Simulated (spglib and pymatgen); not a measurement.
Space group P2₁/c (No. 14); a = 10.4442 Å, b = 7.0065 Å, c = 10.4711 Å, α = 90.00°, β = 101.77°, γ = 90.00°

| atom | site | symmetry | x | y | z |
|---|---|---|---|---|---|
| Ti | 4e | 1 | 0.2494 | 0.4256 | 0.3670 |
| Br | 4e | 1 | 0.0705 | 0.4261 | 0.1935 |
| Br | 4e | 1 | 0.3099 | 0.1123 | 0.4236 |
| Br | 4e | 1 | 0.5784 | 0.0857 | 0.1959 |
| Br | 4e | 1 | 0.1922 | 0.9179 | 0.0429 |

**Question.** List all atoms of the conventional cell.

**Answer.** 20 atoms, in fractional coordinates:

```json
[
 {"atom": "Ti", "x": "0.2494", "y": "0.0744", "z": "0.8670"},
 {"atom": "Ti", "x": "0.2494", "y": "0.4256", "z": "0.3670"},
 {"atom": "Ti", "x": "0.7506", "y": "0.5744", "z": "0.6330"},
 {"atom": "Ti", "x": "0.7506", "y": "0.9256", "z": "0.1330"},
 {"atom": "Br", "x": "0.0705", "y": "0.0739", "z": "0.6935"},
 {"atom": "Br", "x": "0.0705", "y": "0.4261", "z": "0.1935"},
 {"atom": "Br", "x": "0.9295", "y": "0.5739", "z": "0.8065"},
 {"atom": "Br", "x": "0.9295", "y": "0.9261", "z": "0.3065"},
 {"atom": "Br", "x": "0.3099", "y": "0.1123", "z": "0.4236"},
 {"atom": "Br", "x": "0.3099", "y": "0.3877", "z": "0.9236"},
 {"atom": "Br", "x": "0.6901", "y": "0.6123", "z": "0.0764"},
 {"atom": "Br", "x": "0.6901", "y": "0.8877", "z": "0.5764"},
 {"atom": "Br", "x": "0.4216", "y": "0.5857", "z": "0.3041"},
 {"atom": "Br", "x": "0.4216", "y": "0.9143", "z": "0.8041"},
 {"atom": "Br", "x": "0.5784", "y": "0.0857", "z": "0.1959"},
 {"atom": "Br", "x": "0.5784", "y": "0.4143", "z": "0.6959"},
 {"atom": "Br", "x": "0.1922", "y": "0.5821", "z": "0.5429"},
 {"atom": "Br", "x": "0.1922", "y": "0.9179", "z": "0.0429"},
 {"atom": "Br", "x": "0.8078", "y": "0.0821", "z": "0.9571"},
 {"atom": "Br", "x": "0.8078", "y": "0.4179", "z": "0.4571"}
]
```

Structure: Materials Project mp-27634, relaxed with DFT. Analysis: spglib and pymatgen, 0.01 Å.
